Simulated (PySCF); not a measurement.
Gas-phase reaction: SiH₃F + 2 Si + F₂ → 3 SiHF

Energies from PySCF, thermal terms from the rigid-rotor harmonic-oscillator model, ideal gas at 1 bar. † marks an energy on the PBE0/def2-TZVP geometry and frequencies; other levels use their own. CCSD(T) freezes the core. 6-31G* has spherical d functions here. Open shells (unrestricted): Si (multiplicity 3); the rest are closed-shell singlets. Spin-orbit splitting is ignored; it lowers the true energy and changes the entropy of Si. B3LYP is the form with VWN-RPA correlation. SiHF: computed as isolated molecules; such fragments, hydroxides, amides, oligomers or adducts are transient or little studied in the gas. CCSD(T) isn't extrapolated to the basis-set limit.

CCSD(T)/def2-SVP† gives ΔH°(298 K) = -906 kJ.

Question: What do HF/6-31G*, PBE/def2-TZVP†, B3LYP/def2-TZVP† give?

Answer: HF/6-31G*: -821 kJ; PBE/def2-TZVP†: -971 kJ; B3LYP/def2-TZVP†: -1000 kJ. For scale, ΔH°(298 K) is -906 kJ at this level, -1037 kJ at ωB97M-V/def2-TZVP†, and runs from -1055 to -821 kJ over the 20 levels computed.
